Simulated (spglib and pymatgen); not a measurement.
Film: LiTaF6, R-3, hexagonal axes (No. 148), a = b = 5.1693 Å, c = 13.5780 Å, α = β = 90.00°, γ = 120.00°.

Substrate: CaF2, Fm-3m (No. 225), a = b = c = 5.5160 Å, α = β = γ = 90.00°; face (001).

Task: How well do low-index faces of LiTaF6 match CaF2 (001)? Give a small common cell within about 3 % in length and 1 % in angle.

Result: This is not unique; one that fits is lattice matching after Zur and McGill, cells up to 250 Å², about 3 % in length and 1 % in angle, strain as put on the film; geometry alone, chemistry at the interface ignored.

| film face | film meshes | substrate meshes | area (Å²) | side 1 (Å) | side 2 (Å) | angle (°) | strain 1 (%) | strain 2 (%) |
|---|---|---|---|---|---|---|---|---|
| (001) | 10 | 15 | 228.2 | 8.72 | 26.16 | 90.0 | -2.6 | +1.2 |
| (100) | none | – | – | – | – | – | – | – |
| (110) | none | – | – | – | – | – | – | – |
| (012) | none | – | – | – | – | – | – | – |

CaF2: Structure: Materials Project mp-2741, relaxed with DFT.

The structure is the DFT-relaxed one (GGA, GGA+U or r2SCAN) of Materials Project entry mp-1080679. By spglib and pymatgen, symprec 0.01 Å.
